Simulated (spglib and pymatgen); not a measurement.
**CoNi(SbS)$_{2}$ structure problem**

Space group P2₁ (No. 4); a = 5.876 Å, b = 5.885 Å, c = 5.882 Å, α = γ = 90.00°, β = 90.15°

```csv
atom,site,symmetry,x,y,z
Co,2a,1,0.4806,0.5205,0.2297
Ni,2a,1,0.0218,0.4789,0.7286
Sb,2a,1,0.8636,0.3703,0.1197
Sb,2a,1,0.3732,0.1341,0.3832
S,2a,1,0.1250,0.6185,0.3669
S,2a,1,0.6158,0.8778,0.1263
```

Question: List the spots of the zero-order Laue zone for the beam along [210].

Answer: one of each Friedel pair, out to 0.83 1/Å (kinematic intensities, thin crystal, no double diffraction; above 0.5 % of the strongest):

```json
[
 {"hkl": "002", "g (1/Å)": "0.340", "d (Å)": "2.941", "I (%)": "55"},
 {"hkl": "1 -2 0", "g (1/Å)": "0.380", "d (Å)": "2.631", "I (%)": "40"},
 {"hkl": "1 -2 -1", "g (1/Å)": "0.416", "d (Å)": "2.403", "I (%)": "100"},
 {"hkl": "1 -2 1", "g (1/Å)": "0.417", "d (Å)": "2.401", "I (%)": "84"},
 {"hkl": "1 -2 -2", "g (1/Å)": "0.510", "d (Å)": "1.962", "I (%)": "1.2"},
 {"hkl": "1 -2 2", "g (1/Å)": "0.510", "d (Å)": "1.960", "I (%)": "0.7"},
 {"hkl": "1 -2 -3", "g (1/Å)": "0.636", "d (Å)": "1.573", "I (%)": "45"},
 {"hkl": "1 -2 3", "g (1/Å)": "0.636", "d (Å)": "1.571", "I (%)": "44"},
 {"hkl": "004", "g (1/Å)": "0.680", "d (Å)": "1.471", "I (%)": "47"},
 {"hkl": "2 -4 0", "g (1/Å)": "0.760", "d (Å)": "1.315", "I (%)": "15"},
 {"hkl": "1 -2 -4", "g (1/Å)": "0.779", "d (Å)": "1.284", "I (%)": "2.7"},
 {"hkl": "2 -4 -1", "g (1/Å)": "0.779", "d (Å)": "1.284", "I (%)": "3.4"},
 {"hkl": "2 -4 1", "g (1/Å)": "0.779", "d (Å)": "1.283", "I (%)": "2.0"},
 {"hkl": "1 -2 4", "g (1/Å)": "0.779", "d (Å)": "1.283", "I (%)": "2.4"},
 {"hkl": "2 -4 -2", "g (1/Å)": "0.832", "d (Å)": "1.201", "I (%)": "11"},
 {"hkl": "2 -4 2", "g (1/Å)": "0.833", "d (Å)": "1.200", "I (%)": "12"}
]
```

Structure: Materials Project mp-1226074, relaxed with DFT. Analysis: spglib and pymatgen, 0.01 Å.
